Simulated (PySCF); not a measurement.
Ligand exchange on a metal centre used in film growth or etching (Zr F-OH). Isolated molecules, 0 K electronic values unless said otherwise. One relaxed conformer stands for each flexible species; it need not be the lowest.

All values below come from PBE-D3(BJ)/def2-TZVP // r2SCAN-D4/def2-SVP in PySCF 2.14.0. All candidates: neutral, multiplicity 1. 

| Item | Value |
|---|---|
| LUMO | -1.63 eV |
| HOMO | -8.49 eV |
| HOMO–LUMO gap | 6.85 eV |

Name which member has these values.
A) [Zr(F)3(OH)]
B) [Zr(F)(OH)3]
C) [Zr(OH)4]
D) [Zr(F)4]

A, [Zr(F)3(OH)]. The others give [Zr(F)(OH)3]: -0.83 eV, -7.21 eV, 6.38 eV; [Zr(F)4]: -2.26 eV, -10.15 eV, 7.89 eV; [Zr(OH)4]: -0.63 eV, -6.78 eV, 6.15 eV
